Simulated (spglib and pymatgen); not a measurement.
```yaml
crystal:
  lattice:
    - [0.00000, 5.40627, 5.40627]
    - [5.40627, 0.00000, 5.40627]
    - [5.40627, 5.40627, 0.00000]
  atoms:
    - { symbol: Rb, position: [0.75000, 0.75000, 0.75000] }
    - { symbol: Rb, position: [0.25000, 0.25000, 0.25000] }
    - { symbol: Eu, position: [0.00000, 0.00000, 0.00000] }
    - { symbol: Ag, position: [0.50000, 0.50000, 0.50000] }
    - { symbol: Cl, position: [0.74778, 0.25222, 0.25222] }
    - { symbol: Cl, position: [0.25222, 0.74778, 0.74778] }
    - { symbol: Cl, position: [0.25222, 0.74778, 0.25222] }
    - { symbol: Cl, position: [0.74778, 0.25222, 0.74778] }
    - { symbol: Cl, position: [0.25222, 0.25222, 0.74778] }
    - { symbol: Cl, position: [0.74778, 0.74778, 0.25222] }
```

Problem. Convert this structure to an XYZ file.

Solution. 
```xyz
10
Lattice="0.0000 5.4063 5.4063 5.4063 0.0000 5.4063 5.4063 5.4063 0.0000" Properties=species:S:1:pos:R:3 pbc="T T T"
Rb     8.1094     8.1094     8.1094
Rb     2.7031     2.7031     2.7031
Eu     0.0000     0.0000     0.0000
Ag     5.4063     5.4063     5.4063
Cl     2.7271     5.4063     5.4063
Cl     8.0854     5.4063     5.4063
Cl     5.4063     2.7271     5.4063
Cl     5.4063     8.0854     5.4063
Cl     5.4063     5.4063     2.7271
Cl     5.4063     5.4063     8.0854
```

Structure: Materials Project mp-1111732, relaxed with DFT. Worked out with spglib and pymatgen to 0.01 Å.
